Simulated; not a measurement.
C2H2 (SMILES [C]=C) moved off its minimum; all values from the program, cores frozen in correlated methods.
(charge 0, multiplicity 1)
```xyz
4

C     -0.4453     0.0787     0.1635
C      0.7478    -0.1067    -0.3291
H     -0.5888     0.8018     0.9764
H     -1.2751    -0.5445    -0.1520
```

Forces at wB97M-V/def2-TZVPP (eV/Å):

```csv
atom,Fx,Fy,Fz
C1,0.872,-0.034,0.079
C2,-0.913,0.190,0.332
H3,0.063,-0.187,-0.335
H4,-0.021,0.031,-0.076
```

Task: Give the forces (eV/Å), the total energy and the dipole at CCSD(T)/aug-cc-pVTZ.

Result: 
```tsv
atom	Fx	Fy	Fz
C1	-0.097	0.127	0.465
C2	0.139	0.025	-0.100
H3	0.035	-0.159	-0.289
H4	-0.077	0.007	-0.075
```
Energy -77.1218 hartree, dipole 2.37 D.

Doubts at one or more of the structures used: a restricted determinant that unrestricted orbitals would lower (CCSD(T)/aug-cc-pVTZ).
